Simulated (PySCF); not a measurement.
BrGeH3Zn, SMILES [GeH3][Zn][Br]. Heavy atoms are numbered as in [Zn:1]([Br:2])[GeH3:3]. Hydrogens are named by the atom that carries them.

Geometry optimised at ωB97X-D3(BJ)/def2-SVP. The structure was generated by enumeration; whether it is a known compound was not checked.

The numbers are results of ωB97X/def2-TZVPD run with PySCF, not measurements.

Mulliken values depend strongly on the basis, most of all with diffuse functions as here. ESP charges are fitted to the potential on shells at 1.4 to 2.0 van der Waals radii. Atomic charges (e), one atom of each kind:

| atom | IAO | Mulliken | ESP fit | meta-Löwdin |
|---|---|---|---|---|
| Zn1 | 1.14 | 0.07 | 0.48 | 1.04 |
| Br2 | -0.72 | -0.22 | -0.34 | -0.67 |
| Ge3 (GeH3) | -0.19 | 0.28 | -0.10 | -0.22 |
| H on Ge3 | -0.08 | -0.04 | -0.01 | -0.05 |
